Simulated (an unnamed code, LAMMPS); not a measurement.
**A faulty run on Li+ triflate in propylene carbonate and dimethoxyethane at 330 K (166 atoms)**

Program: the unnamed code. The cell: 42 C, 30 O, 84 H, 2 S, 6 F and 2 Li.

File input.yaml:

```yaml
crystal:
  lattice:
    - [12.3342, 0.0, 0.0]
    - [0.0, 12.3342, 0.0]
    - [0.0, 0.0, 12.3342]
  atoms:
    - { symbol: C, position: [0.78351, 0.11088, 0.12958] }
    - { symbol: O, position: [0.68635, 0.07733, 0.18121] }
    - { symbol: C, position: [0.6858, 0.96818, 0.21566] }
    - { symbol: C, position: [0.59436, 0.96299, 0.3045] }
    - { symbol: O, position: [0.57048, 0.85219, 0.33071] }
    - { symbol: C, position: [0.51021, 0.85764, 0.42741] }
    - { symbol: H, position: [0.83981, 0.11409, 0.19664] }
    - { symbol: H, position: [0.77043, 0.19658, 0.09663] }
    - { symbol: H, position: [0.81213, 0.05684, 0.06675] }
    - { symbol: H, position: [0.76187, 0.96247, 0.25474] }
    - { symbol: H, position: [0.65678, 0.90986, 0.15118] }
    - { symbol: H, position: [0.52026, 0.99985, 0.26408] }
    - { symbol: H, position: [0.62175, 0.00736, 0.37742] }
    - { symbol: H, position: [0.5475, 0.89434, 0.5004] }
    - { symbol: H, position: [0.47474, 0.77446, 0.44408] }
    - { symbol: H, position: [0.43623, 0.90576, 0.41323] }
    - { symbol: C, position: [0.48226, 0.22726, 0.42978] }
    - { symbol: O, position: [0.50781, 0.15393, 0.51298] }
    [... 142 atom lines left out ...]
    - { symbol: C, position: [0.69994, 0.43123, 0.75279] }
    - { symbol: F, position: [0.67198, 0.34934, 0.82704] }
    - { symbol: F, position: [0.79784, 0.41066, 0.72091] }
    - { symbol: F, position: [0.63101, 0.42407, 0.66486] }
    - { symbol: Li, position: [0.48891, 0.71055, 0.87971] }
    - { symbol: Li, position: [0.88433, 0.64375, 0.94562] }
kpoints:
  mp_grid: { grid: [1, 1, 1] }
hamiltonian:
  xc: pbe
  dispersion: d3bj
scf:
  occupations: { method: fixed }
  eigensolver: { kind: { support_functions: { accuracy: fast } } }
  max_iter: 75
output:
  forces: true
```

The run is started by

```console
$ dft run input.yaml --threads 8 --pin off --max-ram 15872MiB --backend cpu --events-out ev --progress --plain --runs-dir out
```

What it wrote:

```text
Error: YAML parse error: error: line 180 column 47: unknown variant `fast`, expected one of low, medium, high
   --> <input>:180:47
    |
178 | scf:
179 |   occupations: { method: fixed }
180 |   eigensolver: { kind: { support_functions: { accuracy: fast } } }
    |                                               ^ unknown variant `fast`, expected one of low, medium, high
181 |   max_iter: 75
182 | output:
    |
```

The job ended after 0.03 s (8 threads of Intel Xeon Platinum 8488C (Sapphire Rapids), shared host; peak memory 0.028 GiB).

What is at fault here, and what would mend it?

An unknown accuracy word: support_functions.accuracy = "fast".

The fix is to type low, medium or high.

The program refused it before any cycle.

[Logs are printed without paths, hosts, clocks, repeated set-up lines and the standing remarks that a program may print on its own settings, such as how far it seeks lower states.]

[Hosts, paths, dates, database ids (printed as entryN), source tags and the programs' standing remarks are cut or masked in the printed files.]
